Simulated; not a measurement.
Cartesian coordinates (Å):
SMILES: OC(C)C
```xyz
12

C      1.2662    -0.3664    -0.4357
C      0.1183     0.3864     0.2100
C     -1.1157    -0.4843     0.4033
O     -0.1661     1.5008    -0.6437
H      1.5738    -1.2069     0.1884
H      0.9627    -0.7494    -1.4120
H      2.1219     0.2939    -0.5772
H      0.4469     0.7602     1.1898
H     -0.8968    -1.3311     1.0573
H     -1.9301     0.0848     0.8594
H     -1.4618    -0.8677    -0.5586
H     -0.9192     1.9798    -0.2813
```
Charge 0, spin multiplicity 1.

The numbers are results of frozen-core CCSD(T)/cc-pVTZ // B3LYP-D3(BJ)/def2-TZVP, not measurements.

```json
{
 "HF energy": "-193.19478 Ha",
 "MP2 correlation energy": "-0.77757 Ha"
}
```

**Question.** Estimate the CCSD correlation energy, the (T) correction, the total energy and the T1 diagnostic.

**Answer.** 
```
Item                             Value
-----------------------  -------------
CCSD correlation energy    -0.81602 Ha
(T) correction             -0.03018 Ha
CCSD(T) total energy     -194.04098 Ha
T1 diagnostic                    0.009
```
